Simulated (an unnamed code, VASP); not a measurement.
# NiTeS in two plane-wave programs

Wanted: the spread between two codes on one cell, functional and k mesh. Of the first pair: The structure shown is the start of the unnamed-code relaxation below; VASP solves that cell, so the two are compared at the walk's first step.

Calculated with the unnamed code; plane waves, with VASP 6.6.1 beside it; PBE.

## 1. The starting structure

The cell holds 3 atoms: 1 Te, 1 Ni and 1 S. Its edges and angles: a = 3.588 Å, b = 3.588 Å, c = 28.660 Å, α = 90.0°, β = 90.0°, γ = 120.0°. Vacuum lies along c. The height across the vacuum is the one that the program set for its solve, not the one typed.

## 2. The unnamed code: relaxation, PBE

The unnamed code runs on its default PAW (the set named soft_2) files.

The two programs are compared at the cell with which this relaxation starts, whose forces are those of its first step.

Contents of input.yaml:

```yaml
crystal:
  lattice:
    - [3.5879726856, -2.9e-09, 0.0]
    - [-1.7939863403, 3.1072754953, 0.0]
    - [0.0, 0.0, 18.51915103]
  atoms:
    - { symbol: Te, position: [0.6666666667, 0.3333333333, 0.43438891] }
    - { symbol: Ni, position: [0.3333333333, 0.6666666667, 0.50518468], spin: 1.0 }
    - { symbol: S, position: [0.0, 0.0, 0.56561109] }
  periodic: [true, true, false]
magnetization:
  spin_polarized: true
kpoints:
  mp_grid: { grid: [7, 7, 1] }
scf:
  occupations: { method: fermi_dirac, width: 0.05 }
hamiltonian:
  xc: pbe
output:
  forces: true
  stress: true
relax:
  f_tol: 0.02
  max_steps: 50
  cell: {}
```

The run is started by

```bash
> dft run input.yaml --threads 1 --pin off --max-ram 4096MiB --backend cpu --events-out ev --progress --plain --runs-dir out
```

Numbers of over 12 decimals in the logs are rounded to 6 here.

The log of the run:

```text
Warning: crystal.periodic: the lattice vector that does not repeat stood 0.000° off the slab's normal, 18.519 Å along it as the deck builds it. The run solves the slab on a vector along the normal, 28.660 Å long, with every atom where it was (on the deck's vector they left 16.09 Å outside them, and the widest stretch free of ions among them is 1.31 Å). A fractional position that the run reports is one of the run's ce [...]
crystal.periodic: the lattice vector that does not repeat stood 0.000° off the slab's normal, 18.519 Å along it as the deck builds it. The run solves the slab on a vector along the normal, 28.660 Å long, with every atom where it was (on the deck's vector they left 16.09 Å outside them, and the widest stretch free of ions among them is 1.31 Å). A fractional position that the run reports is one of the run's cell, which [...]
Engine: dft, aarch64-unknown-linux-gnu
Pseudopotentials: kind: paw
Pseudopotential: Te, paw, valence charge 16, recommended cutoff 420 eV (normal), Te.paw
Pseudopotential: Ni, paw, valence charge 18, recommended cutoff 420 eV (normal), Ni.paw
Pseudopotential: S, paw, valence charge 6, recommended cutoff 420 eV (normal), S.paw
Functional definition: PBE
  parameter kappa = 0.804
  parameter beta = 0.066725
  exchange = pbe_x(kappa = kappa, mu = beta*pi^2/3)
  correlation = pbe_c(beta = beta)
Crystal: 3 atoms, lattice volume = 319.528 Å³
Basis set: ecut = 420 eV, 6149 PW (Γ), exchange–correlation on 48×48×384 points (8 copies of the dense FFT grid, shifted against one another)
Bands: 25, of which v1, the nominal top of the filled ones, is band 20 counted from 1 (19 counted from 0)
Symmetry: 6 space group operations
Space group: P3m1 (ITA 156), of the structure as read, at distance tolerance 6.8e-5 Å
Magnetic group: BNS 156.49 (UNI 1279), of the structure as read, at distance tolerance 6.8e-5 Å
k-points: 8 of 49 (time reversal used)
Non-local potential: Te, projectors of the file, l = 0: 2, l = 1: 2, l = 2: 2, l = 3: 2
Non-local potential: Ni, projectors of the file, l = 0: 3, l = 1: 2, l = 2: 3, l = 3: 1
Non-local potential: S, projectors of the file, l = 0: 2, l = 1: 2, l = 2: 2
PAW form: soft (Blöchl's): semilocal exchange-correlation on the pseudo side does not see the compensation charge
PAW one-centre angular grid: Te, 590 points (default); XC on 64 Gauss nodes
PAW one-centre angular grid: Ni, 590 points (default); XC on 64 Gauss nodes
PAW one-centre angular grid: S, 110 points (default); XC on 64 Gauss nodes
Initial density: superposition of atomic densities (neutral atoms: chi_scale 0, normalization atom)
Starting moments: Σ|m| = 1 μB on 1 of 3 sites
Initial wavefunctions: pseudopotential atomic-orbital guess
Functional: x = pbe(κ = 0.804, μ = 0.219515), c = pbe(β = 0.066725)
[...]
SCF iter   8: F=—  HF=-13722.151435 eV  |F-HF|=—  |Δ(HF+E_count)|=   6.38e-7  Δρ=2.13e-6 (↑1.96e-6 ↓2.13e-6)  dr2=5.21e-8  dr2_m=3.72e-10  M=0.000 μB ∫|m|=0.000 μB  β_m=0.56  ethr=3.34e-10  ⟨swp⟩=3.4  Hψ=894  notcnv=0
SCF iter   9: F=—  HF=-13722.151435 eV  |F-HF|=—  |Δ(HF+E_count)|=   2.20e-7  Δρ=1.04e-6 (↑1.04e-6 ↓9.01e-7)  dr2=8.35e-9  dr2_m=1.97e-10  M=0.000 μB ∫|m|=0.000 μB  β_m=0.69  ethr=1.30e-10  ⟨swp⟩=3.8  Hψ=972  notcnv=0
SCF iter  10: F=—  HF=-13722.151435 eV  |F-HF|=—  |Δ(HF+E_count)|=   2.24e-8  Δρ=7.38e-7 (↑6.26e-7 ↓7.38e-7)  dr2=4.17e-9  dr2_m=4.05e-11  M=0.000 μB ∫|m|=0.000 μB  β_m=0.53  ethr=2.09e-11  ⟨swp⟩=3.5  Hψ=927  notcnv=0
SCF iter  11: F=—  HF=-13722.151435 eV  |F-HF|=—  |Δ(HF+E_count)|=  2.69e-10  Δρ=1.22e-7 (↑9.74e-8 ↓1.22e-7)  dr2=7.60e-11  dr2_m=1.83e-11  M=0.000 μB ∫|m|=0.000 μB  β_m=0.74  ethr=1.04e-11  ⟨swp⟩=3.9  Hψ=956  notcnv=0
SCF iter  12: F=—  HF=-13722.151435 eV  |F-HF|=—  |Δ(HF+E_count)|=   1.26e-9  Δρ=1.26e-7 (↑9.70e-8 ↓1.26e-7)  dr2=1.41e-10  dr2_m=1.98e-12  M=0.000 μB ∫|m|=0.000 μB  β_m=0.74  ethr=1.00e-12  ⟨swp⟩=3.5  Hψ=838  notcnv=0
SCF iter  13: F=—  HF=-13722.151435 eV  |F-HF|=—  |Δ(HF+E_count)|=  3.27e-11  Δρ=6.33e-8 (↑5.64e-8 ↓6.33e-8)  dr2=2.21e-10  dr2_m=2.12e-13  M=0.000 μB ∫|m|=0.000 μB  β_m=0.49  ethr=1.00e-12  ⟨swp⟩=2.1  Hψ=467  notcnv=0
SCF iter  14: F=—  HF=-13722.151435 eV  |F-HF|=—  |Δ(HF+E_count)|=  3.64e-12  Δρ=2.08e-8 (↑2.08e-8 ↓1.22e-8)  dr2=4.48e-12  dr2_m=3.57e-13  M=0.000 μB ∫|m|=0.000 μB  β_m=0.46  ethr=1.00e-12  ⟨swp⟩=2.2  Hψ=499  notcnv=0
SCF iter  15: F=—  HF=-13722.151435 eV  |F-HF|=—  |Δ(HF+E_count)|=  1.82e-11  Δρ=6.11e-8 (↑6.11e-8 ↓5.66e-8)  dr2=3.94e-11  dr2_m=4.06e-14  M=0.000 μB ∫|m|=0.000 μB  β_m=0.66  ethr=1.00e-12  ⟨swp⟩=1.0  Hψ=400  notcnv=0
SCF iter  16: F=-13722.151435 eV  HF=-13722.151435 eV  |F-HF|=8.73e-11  |Δ(HF+E_count)|=  4.91e-11  Δρ=1.89e-8 (↑1.75e-8 ↓1.89e-8)  dr2=3.55e-12  dr2_m=8.85e-15  M=0.000 μB ∫|m|=0.000 μB  ethr=1.00e-12  ⟨swp⟩=7.1  Hψ=2206  notcnv=0
the starting moments were not kept: the SCF closed with an absolute magnetisation of 1.1e-7 μB, where they sum to 1 μB in size (1 site). That is at most 0.1 of that sum. Measured as dr2_m measures the in/out step, that magnetisation stands 1.5e-15 eV from none, at or under the dr2_threshold of 1.9e-11 eV: it is no larger than a step whose dr2_m would equal this threshold.
[...]
eigensolver tolerance schedule: the retry pair's looser diagonalisation over-reported the residual by 225.52 of it (diagonalisation noise at 0.11 of the residual, at the tolerance the schedule requests for it); recorded, not acted on — ethr = c·dr2/N_el stays at c = 1.0e-1
preconditioner: auto → none  [insulator: Δε(μ)=0.151 eV  Ē_g=8.302 eV  σ=0.050 eV  W_gap=0.51  n_scr=16 (ndim 8)  ℏωp=9.9 eV  f_vac=0.771  D(μ)=1.67/eV (n_scr^D=8)  ε∞_Penn≈2.4]
SCF iter   2: F=—  HF=-13722.150995 eV  |F-HF|=—  |Δ(HF+E_count)|=   6.18e-5  Δρ=1.63e-5 (↑1.63e-5 ↓1.63e-5)  dr2=1.21e-5  dr2_m=1.29e-14  M=0.000 μB ∫|m|=0.000 μB  β_m=0.30  ethr=5.98e-9  ⟨swp⟩=3.9  Hψ=988  notcnv=0
SCF iter   3: F=—  HF=-13722.150996 eV  |F-HF|=—  |Δ(HF+E_count)|=   8.13e-7  Δρ=1.17e-5 (↑1.17e-5 ↓1.17e-5)  dr2=1.62e-5  dr2_m=2.33e-14  M=0.000 μB ∫|m|=0.000 μB  β_m=0.21  ethr=5.98e-9  ⟨swp⟩=3.5  Hψ=853  notcnv=0
SCF iter   4: F=—  HF=-13722.150995 eV  |F-HF|=—  |Δ(HF+E_count)|=   1.02e-6  Δρ=6.06e-6 (↑6.06e-6 ↓6.06e-6)  dr2=6.49e-7  dr2_m=8.75e-15  M=0.000 μB ∫|m|=0.000 μB  β_m=0.23  ethr=5.98e-9  ⟨swp⟩=2.1  Hψ=466  notcnv=0
SCF iter   5: F=—  HF=-13722.150995 eV  |F-HF|=—  |Δ(HF+E_count)|=  5.77e-10  Δρ=1.85e-6 (↑1.85e-6 ↓1.85e-6)  dr2=4.50e-8  dr2_m=9.53e-15  M=0.000 μB ∫|m|=0.000 μB  β_m=0.32  ethr=1.62e-9  ⟨swp⟩=2.2  Hψ=534  notcnv=0
SCF iter   6: F=—  HF=-13722.150995 eV  |F-HF|=—  |Δ(HF+E_count)|=   1.78e-7  Δρ=1.14e-6 (↑1.14e-6 ↓1.13e-6)  dr2=1.62e-8  dr2_m=1.41e-12  M=0.000 μB ∫|m|=0.000 μB  β_m=0.39  ethr=1.13e-10  ⟨swp⟩=3.6  Hψ=898  notcnv=0
SCF iter   7: F=—  HF=-13722.150995 eV  |F-HF|=—  |Δ(HF+E_count)|=   1.49e-7  Δρ=8.38e-7 (↑8.30e-7 ↓8.38e-7)  dr2=6.62e-9  dr2_m=5.73e-13  M=-0.000 μB ∫|m|=0.000 μB  β_m=0.60  ethr=4.04e-11  ⟨swp⟩=3.2  Hψ=800  notcnv=0
SCF iter   8: F=—  HF=-13722.150995 eV  |F-HF|=—  |Δ(HF+E_count)|=   8.52e-8  Δρ=6.59e-7 (↑6.59e-7 ↓6.51e-7)  dr2=4.76e-9  dr2_m=2.45e-13  M=0.000 μB ∫|m|=0.000 μB  β_m=0.62  ethr=1.65e-11  ⟨swp⟩=3.5  Hψ=922  notcnv=0
SCF iter   9: F=—  HF=-13722.150995 eV  |F-HF|=—  |Δ(HF+E_count)|=   8.89e-9  Δρ=1.80e-7 (↑1.64e-7 ↓1.80e-7)  dr2=2.62e-10  dr2_m=3.33e-13  M=-0.000 μB ∫|m|=0.000 μB  β_m=0.72  ethr=1.19e-11  ⟨swp⟩=3.2  Hψ=833  notcnv=0
SCF iter  10: F=—  HF=-13722.150995 eV  |F-HF|=—  |Δ(HF+E_count)|=   1.10e-9  Δρ=3.41e-8 (↑3.41e-8 ↓2.70e-8)  dr2=1.06e-11  dr2_m=2.07e-13  M=-0.000 μB ∫|m|=0.000 μB  β_m=0.65  ethr=1.00e-12  ⟨swp⟩=3.2  Hψ=873  notcnv=0
SCF iter  11: F=-13722.150995 eV  HF=-13722.150995 eV  |F-HF|=3.82e-11  |Δ(HF+E_count)|=  4.91e-11  Δρ=3.43e-8 (↑2.56e-8 ↓3.43e-8)  dr2=9.03e-12  dr2_m=6.40e-14  M=-0.000 μB ∫|m|=0.000 μB  ethr=1.00e-12  ⟨swp⟩=7.9  Hψ=2490  notcnv=0
the starting moments were not kept: the SCF closed with an absolute magnetisation of 1.2e-7 μB, where they sum to 1 μB in size (1 site). That is at most 0.1 of that sum. Measured as dr2_m measures the in/out step, that magnetisation stands 1.6e-14 eV from none, at or under the dr2_threshold of 1.9e-11 eV: it is no larger than a step whose dr2_m would equal this threshold.
SCF 13 converged in 11 iterations: F = -13722.150995 eV  dr2 = 9.03e-12
relax step  13: F+E_penalty+E_count = -13722.15099513 eV  Δ(F+E_penalty+E_count) = +4.397e-4 eV  max|allowed force component| = 1.132e-3 eV/Å  Δτ_max = 0.0000 Å  P = -0.002 N/m  Ω = 306.616 Å³  fix = [c, alpha, beta]  reactions: c -0.000 N/m  stress off target by 2.15e-3 N/m on what of the cell is left free  SCF on the basis re-selected at this cell (its energy is not comparable with the rows above)  (11 SCF iters)
basis re-selected at this cell: Δ(F+E_penalty+E_count) = +4.397e-4 eV, ΔP = +0.003 N/m vs the last step (what re-selecting the basis moved, of the pressure what is left beyond the Pulay correction that the steps carried, after the strain that the cell walked since its last selection, with what the two solves' SCF thresholds leave and, on support functions, any second-order correction that the steps lacked; it is no m [...]
SCF converged after 11 iterations
Magnetization: -0.0000 μB (20.0000 up, 20.0000 down)
Absolute magnetization: 0.0000 μB (∫|ρ↑−ρ↓|, with the PAW one-centre terms)
Spin contamination: 0.0000 ħ² per cell (⟨S²⟩ above its minimum at these occupations)
Per-site moments (μB) at R_I (Å): [(8.202543273454357e-9, 1.052168), (-6.331375361350461e-8, 0.948847), (2.745523676494799e-8, 0.948847)]
Free energy (F): -13722.150995 eV
Harris-Foulkes:  -13722.150995 eV  (|F-HF|=3.82e-11)
Internal energy: -13722.137364 eV  (E = F + TS)
E sigma→0 (E₀):  -13722.144180 eV
Entropy (-TS):   -0.013631 eV (-4.544 meV/atom)
Fermi energy:    -5.110943 eV
--- Per-component energies (eV) ---
  E_band       = -1270.452975
  E_kinetic    = 568.658761
  E_local      = -85939.679221  (includes V_loc(G=0)·N_el)
  E_nonlocal   = 353.395521
  E_hartree    = 42478.393967
  E_xc         = -305.499684
  E_vxc        = -300.000596  (∫ρ·V_xc dr)
  E_paw        = -6892.068980  (= ΣΔE_a)
  E_vpaw       = -909.616035  (= ΣTr[D̂ρ^β])
  E_aug_tail   = 0.000295  (compensation charges beyond the density's cutoff)
  E_ewald      = 36014.661976
  E_smearing   = -0.013631  (= −TS)
  E_closure    = -0.000000  (closes the sum)
  Σ components = -13722.150995   (vs F -13722.150995, Δ=0.00e0)
--- Forces (eV/Å), atoms counted from 1 ---
  atom   1  Te     0.00000000    -0.00000000     0.00010706
  atom   2  Ni    -0.00000000     0.00000000    -0.00113212
  atom   3  S      0.00000000    -0.00000000     0.00102462
  max |Σ_I F_I| component: 4.44e-7 eV/Å
--- 2D stress c σ (N/m, compression-positive) ---
       -0.002150       0.000000       0.000000
        0.000000      -0.002150      -0.000000
        0.000000      -0.000000      -0.000000
  P = ½ c Tr σ = -0.0021 N/m
--- Relaxed structure (12 steps of the walk, 9 accepted, 1 SCFs on fresh bases) ---
  F+E_penalty+E_count = -13722.15099513 eV   max|allowed force component| = 1.132e-3 eV/Å   (the final SCF, on the basis selected at the relaxed cell)
  cell:  # Å, volume = 306.6159 Å³
    - [3.514730, -2.8343124684679535e-9, 0]
    - [-1.757365, 3.043846, 0]
    - [0, 0, 28.660247]
  atoms:
    - { symbol: Te, position: [0.666667, 0.333333, 0.275651] }
    - { symbol: Ni, position: [0.333333, 0.666667, 0.329574] }
    - { symbol: S, position: [5.59191569866788e-19, 5.591915698667887e-19, 0.367368] }
```

Run time: 3.1 min. Hardware: 1 thread of Arm Neoverse V2, shared host; peak memory 0.55 GiB.

[end of part 1 of 2]

[Lines on the potential files, build, host, timing and source positions are cut from VASP's logs without a mark.]

[Logs are printed without paths, hosts, clocks, repeated set-up lines and the standing remarks that a program may print on its own settings, such as how far it seeks lower states.]

[Hosts, paths, dates, database ids (printed as entryN), source tags and the programs' standing remarks are cut or masked in the printed files.]

[VASP runs that did not converge can be left out without a line of their own.]
